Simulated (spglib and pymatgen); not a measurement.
This cell was written in a non-standard basis with a shifted origin.

```xyz
14
Lattice="8.2813 8.2440 6.4094 -8.0371 -2.0180 8.6351 -6.7677 -0.5829 16.8331" Properties=species:S:1:pos:R:3 pbc="T T T"
As    -1.2956     6.3869    21.6200
As    -3.5006     1.1531    12.3680
As    -4.1454     2.3330    16.3924
As     1.9309     5.3432    13.5499
As     1.3422     6.5845    17.6317
As    -0.7069     5.1456    17.5382
Sr   -10.6056    -1.4011    18.0892
Sr    -5.0775     2.8692    19.3063
Sr    -7.4686     0.1700    16.6642
Sr    -0.1774     3.3161    12.0963
Zn     2.8463     6.7356    15.4533
Zn    -2.2110     4.9945    19.7165
Zn    -2.5941     2.5961    14.4119
Zn    -5.0519     0.8900    14.3485
```

**Question.** Reduce this cell to its standard setting and name the space group.

**Answer.** Monoclinic, point group 2/m, Pearson symbol mS28; the primitive cell holds 14 atoms. Sites, in one of the equivalent choices of origin:

Space group C2/m (No. 12); a = 16.2838 Å, b = 4.2839 Å, c = 11.9680 Å, α = γ = 90.00°, β = 126.30°

```csv
atom,site,symmetry,x,y,z
Sr,4i,m,0.2662,0.0000,0.6632
Sr,4i,m,0.3933,0.0000,0.0496
Zn,4i,m,0.0382,0.0000,0.3135
Zn,4i,m,0.4117,0.0000,0.3498
As,4i,m,0.0750,0.0000,0.1252
As,4i,m,0.1504,0.0000,0.7947
As,4i,m,0.3912,0.0000,0.5434
```

Coordinates from mp-1104042 of the Materials Project (computed, not measured). By spglib and pymatgen, symprec 0.01 Å.
